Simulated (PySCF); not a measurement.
Gas-phase reaction: C2F6 + 2 CH3CCl3 + 3 F2 = 6 CHClF2

Computed with PySCF and rigid-rotor harmonic-oscillator thermochemistry at 1 bar. † marks an energy on the PBE0/def2-TZVP geometry and frequencies; other levels use their own. 6-31G* has spherical d functions here. All species are closed-shell singlets. B3LYP is the form with VWN-RPA correlation. The harmonic model lacks anharmonicity and excited electronic states, which grow with temperature; levels with a mode under 35 cm⁻¹ are left out. Internal rotation in C2F6, CH3CCl3 is treated as a harmonic vibration of one conformer, which makes the entropy rough.

| level | ΔE electronic, kJ | ΔH°(298 K), kJ | ΔS°(298 K), J/K | ΔG°(800 K), kJ |
|---|---|---|---|---|
| B3LYP/6-31G* | -1274 | -1256 | 108 | -1332 |
| M06-2X/def2-TZVP† | -1371 | -1355 | 110 | -1432 |
| PBE/def2-SVP | -1273 | -1257 | 105 | -1330 |
| PBE/def2-TZVP† | -1282 | -1266 | 110 | -1343 |
| PBE0/def2-QZVP† | -1347 | -1331 | 110 | -1408 |
| ωB97X-V/def2-TZVP† | -1316 | -1300 | 110 | -1377 |
ΔH° is lowest at M06-2X/def2-TZVP† and highest at B3LYP/6-31G*. No reference value is set beside these.
